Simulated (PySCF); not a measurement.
Gas-phase reaction: GeH4 + GeCl4 ⇌ 2 GeCl2 + 2 H2

Energies from PySCF, thermal terms from the rigid-rotor harmonic-oscillator model, ideal gas at 1 bar. † marks an energy on the PBE0/def2-TZVP geometry and frequencies; other levels use their own. CCSD(T) freezes the core. 6-31G* has spherical d functions here. All species are closed-shell singlets. B3LYP is the form with VWN-RPA correlation. Ge: all electrons, no relativistic terms. CCSD(T) isn't extrapolated to the basis-set limit.

```tsv
level	ΔH°(298 K), kJ
B3LYP/6-31G*	27
CCSD(T)/def2-TZVPP†	(withheld)
M06-2X/def2-TZVP†	94
PBE/def2-SVP	(withheld)
PBE0/def2-SVP†	124
PBE0/def2-TZVP	(withheld)
r2SCAN/def2-TZVP†	(withheld)
ωB97M-V/def2-TZVP†	90
```

Question: Some entries are withheld; supply them.

Answer: 
- CCSD(T)/def2-TZVPP†, ΔH°(298 K), kJ: 131
- PBE/def2-SVP, ΔH°(298 K), kJ: 78
- PBE0/def2-TZVP, ΔH°(298 K), kJ: 101
- r2SCAN/def2-TZVP†, ΔH°(298 K), kJ: 103
